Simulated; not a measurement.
Band structure of Ge2W (P1, 3 atoms in the cell).

```
Ge2W
1.0
   -1.66229     1.66229     4.08880
    1.66229    -1.66229     4.08880
    1.66229     1.66229    -4.08880
Ge W
2 1
Cartesian
  0.04533   0.12200   2.71606
  0.04023  -0.11072   5.41593
 -0.08556  -0.01128   0.04561
```

Method: LDA (PW92), PAW files made with PBE (plane waves).

Settings: basis.ecutwfc = 420 eV; kpoints.mp_grid.grid = 6 6 7; hamiltonian.xc = lda; hamiltonian.pseudopotentials = {kind: paw} (an earlier, softer set of the program's PAW files); scf.occupations.method = gaussian; scf.occupations.width = 0.05 eV; kpoints.band_path.npoints = 8.

The starting cell comes from a database of computed structures (which also holds hypothetical and non-ambient phases and stackings), without a prior relaxation at this level. Its atoms were displaced at random from the sites of space group no. 139. Spin-orbit coupling is off. Spin polarisation is off.

Levels in eV from the Fermi level, bands 18 to 25:
```tsv
point	18	19	20	21	22	23	24	25
Γ	-2.93	-2.60	-2.49	0.64	1.97	3.44	3.47	3.96
X	-5.30	-4.49	-2.80	-1.40	2.38	2.41	2.67	3.75
Y	-4.77	-4.14	-2.68	-1.94	1.66	1.98	2.37	4.85
S	-2.78	-2.38	-2.23	-0.01	1.66	2.83	3.44	3.95
Z	-2.17	-0.80	-0.73	-0.42	-0.30	0.82	2.55	4.03
S1	-2.78	-2.38	-2.23	-0.01	1.66	2.83	3.44	3.95
N	-4.50	-2.55	-2.43	-0.06	2.17	2.81	3.69	4.06
P	-5.79	-3.05	-2.18	-1.92	-0.43	2.38	3.13	4.45
Y1	-4.82	-4.14	-2.66	-1.92	1.65	1.98	2.38	4.83
```

Bands cross the Fermi level along this path, so the cell is metallic at this level.

Keys are those of the program.
